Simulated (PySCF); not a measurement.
Gas-phase reaction: SnO + 2 FO + 3 NO → SnF2 + 3 NO2

Method: PySCF energies plus ideal-gas RRHO corrections (1 bar). † marks an energy on the PBE0/def2-TZVP geometry and frequencies. CCSD(T) freezes the core. Open shells (unrestricted): FO (multiplicity 2), NO (multiplicity 2), NO2 (multiplicity 2); the rest are closed-shell singlets. Spin-orbit splitting is ignored; it lowers the true energy and changes the entropy of FO, NO. B3LYP is the form with VWN-RPA correlation. Sn: scalar-relativistic def2 core potential, no spin-orbit coupling. CCSD(T) isn't extrapolated to the basis-set limit. Warning, large T1 diagnostic: SnO (CCSD(T)/def2-SVP†, CCSD(T)/def2-TZVPP†).

```json
[
 {"level": "B3LYP/def2-TZVP†", "ΔH°(298 K), kJ": "?"},
 {"level": "BLYP/def2-TZVP†", "ΔH°(298 K), kJ": "-976"},
 {"level": "CCSD(T)/def2-SVP†", "ΔH°(298 K), kJ": "-879"},
 {"level": "CCSD(T)/def2-TZVPP†", "ΔH°(298 K), kJ": "?"},
 {"level": "M06-2X/def2-TZVP†", "ΔH°(298 K), kJ": "?"},
 {"level": "ωB97M-V/def2-TZVP†", "ΔH°(298 K), kJ": "-941"}
]
```

### Question
Complete the blanks.

### Answer

- B3LYP/def2-TZVP†, ΔH°(298 K), kJ: -956
- CCSD(T)/def2-TZVPP†, ΔH°(298 K), kJ: -895
- M06-2X/def2-TZVP†, ΔH°(298 K), kJ: -962
